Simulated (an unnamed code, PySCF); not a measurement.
The pair A = AsH3 (SMILES [AsH3]) (first 4 atoms), B = CH3NO (SMILES NC=O); geometry from B3LYP-D3(BJ)/def2-TZVP.
(charge 0, multiplicity 1):
```tsv
atom	x (Å)	y (Å)	z (Å)
As	-0.0239	-0.1165	0.0247
H	-0.0319	1.4013	0.0242
H	-0.1370	-0.2069	-1.4965
H	1.4915	-0.2007	0.0059
N	-0.6242	-0.7353	3.5580
C	0.3404	0.1795	3.8045
O	0.9613	0.7821	2.9543
H	-0.8657	-0.9506	2.6011
H	-1.1027	-1.1993	4.3093
H	0.5176	0.3329	4.8845
```

Rows in 6-31G* carry no dispersion term and start afresh at each structure (6-31G* with six Cartesian d functions); the Pople sets are all-electron and without relativity.

The values were computed with the unnamed code with Gaussian orbitals; PySCF for 6-31G* rows. Values without a source in brackets are computed.

Total energies (hartree), monomers frozen at their geometry in the pair:

| structure | HF/6-31G* | PBE/def2-TZVPPD | B3LYP/6-31G* |
|---|---|---|---|
| AB | -2404.5627225 | -2407.1028279 | -2407.3129399 |
| A in the pair's basis | -2235.6300413 | -2237.3178436 | -2237.4188541 |
| B in the pair's basis | -168.9315360 | -169.7810444 | -169.8919076 |
| A | -2235.6299829 | -2237.3176181 | -2237.4187563 |
| B | -168.9294432 | -169.7810081 | -169.8886559 |

Problem. Work out the interaction energy without and with the counterpoise correction, and the superposition error, for each level.

Solution. 
E(AB) − E(A) − E(B), times 627.509 kcal/mol, with the monomers in their own basis and then in the pair's basis:
- HF/6-31G*: -2.07 uncorrected, -0.72 corrected; the monomers gain 1.35 kcal/mol from borrowed functions
- PBE/def2-TZVPPD: -2.64 uncorrected, -2.47 corrected; the monomers gain 0.16 kcal/mol from borrowed functions
- B3LYP/6-31G*: -3.47 uncorrected, -1.37 corrected; the monomers gain 2.10 kcal/mol from borrowed functions
